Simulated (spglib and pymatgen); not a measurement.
Cs2NaGaF6 in R-3m

```cif
data_Cs12F36Ga6Na6
_chemical_formula_sum 'Cs12 Na6 Ga6 F36'
_space_group_name_H-M_alt 'R-3m :H'
_space_group_IT_number 166
_space_group_name_Hall '-R 3 2"'
_cell_length_a 6.34528
_cell_length_b 6.34528
_cell_length_c 30.83923
_cell_angle_alpha 90.000
_cell_angle_beta 90.000
_cell_angle_gamma 120.000
loop_
_atom_site_label
_atom_site_type_symbol
_atom_site_symmetry_multiplicity
_atom_site_Wyckoff_symbol
_atom_site_fract_x
_atom_site_fract_y
_atom_site_fract_z
_atom_site_occupancy
Cs1 Cs 6 c 0.00000 0.00000 0.28152 1
Cs2 Cs 6 c 0.00000 0.00000 0.12802 1
Na1 Na 6 c 0.00000 0.00000 0.40302 1
Ga1 Ga 3 a 0.00000 0.00000 0.00000 1
Ga2 Ga 3 b 0.00000 0.00000 0.50000 1
F1 F 18 h 0.14553 0.29106 0.03594 1
F2 F 18 h 0.05116 0.52558 0.12897 1
```

Problem. How many optical modes are there at Γ, of which symmetry, and which show in IR and Raman spectra?

Solution. Point group -3m, 20 atoms in the primitive cell, 60 modes. Γ = 7A1g + 2A2g + 9Eg + 2A1u + 9A2u + 11Eu. Acoustic: A2u + Eu. IR active: 8A2u + 10Eu. Raman active: 7A1g + 9Eg. Silent: 2A2g + 2A1u. (Labels as in phonopy's character tables, standard setting.)

Coordinates from mp-6163 of the Materials Project (computed, not measured). Worked out with spglib and pymatgen to 0.01 Å.
